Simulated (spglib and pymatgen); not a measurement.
**YZrF$_{7}$: a form to analyse**

This cell was written in a non-standard basis with a shifted origin.

```
YZrF7
1.0
    3.64320     4.31186     8.23682
    0.56789    -5.51947    -1.30692
    0.69577    -2.92955   -12.18931
F Y Zr
14 2 2
Cartesian
  0.81933  -4.06834 -12.42403
  1.33732  -5.35117  -8.00949
  1.66890  -5.29459  -5.42405
  0.73916  -3.19883  -9.82309
  2.65191  -2.41438   0.12707
  2.46085  -0.69822  -2.07682
  2.29200   1.17403   3.37180
  0.69601  -2.63876  -7.08022
  4.67602  -2.44737  -4.64487
  3.71043   2.32029   5.31591
  2.39800  -3.60794  -2.47878
  1.94398  -2.47453  -4.78244
  3.33020  -3.68346  -6.78974
  2.62277  -1.42494   2.57691
  3.74115   2.89434   3.03665
  3.29345  -4.19900  -4.49663
  1.36086  -2.24399  -1.39717
  2.04133  -3.47740  -8.32446
```

### Question
Determine the space group and list the independent atoms.

### Answer
Monoclinic, point group 2, Pearson symbol mP18; the primitive cell holds 18 atoms. Sites, in one of the equivalent choices of origin:

Space group P2₁ (No. 4); a = 6.030 Å, b = 5.700 Å, c = 8.198 Å, α = γ = 90.00°, β = 102.60°

```csv
atom,site,symmetry,x,y,z
Y,2a,1,0.3452,0.8017,0.3138
Zr,2a,1,0.8122,0.2922,0.2254
F,2a,1,0.4580,0.1067,0.4769
F,2a,1,0.0727,0.0691,0.2302
F,2a,1,0.0488,0.5483,0.2409
F,2a,1,0.4559,0.0082,0.7887
F,2a,1,0.2439,0.8020,0.0247
F,2a,1,0.1341,0.7964,0.5233
F,2a,1,0.3799,0.4989,0.7834
```

The structure is the DFT-relaxed one (GGA, GGA+U or r2SCAN) of Materials Project entry mp-1207624. Analysis: spglib and pymatgen, 0.01 Å.
